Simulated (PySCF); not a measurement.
Calculation: B3LYP-D3(BJ)/def2-TZVP // PBE-D3(BJ)/def2-SVP (PySCF). Gas-phase values, no solvent. One relaxed conformer stands for a flexible species; it need not be the lowest. B3LYP has the VWN-RPA correlation part, as in Gaussian. 

Reference species: [Sc(N(CH3)2)3] (neutral, multiplicity 1).

- LUMO: -1.45 eV
- charge on the central atom (meta-Löwdin): 1.14 e
- HOMO: -5.45 eV
- coordination number: 9

Changed species: [Sc(N(CH3)2)2(Br)] (1 of 3 N(CH3)2 replaced by Br; the reference has 0 of 3 N(CH3)2 replaced by Br).

Task: What does the change do to the LUMO, charge on the central atom (meta-Löwdin), HOMO and coordination number?

Result: the LUMO decreases by 0.53 eV, to -1.98 eV; the charge on the central atom (meta-Löwdin) increases by 0.02 e, to 1.16 e; the HOMO decreases by 0.67 eV, to -6.12 eV; the coordination number drops by 4, to 5.
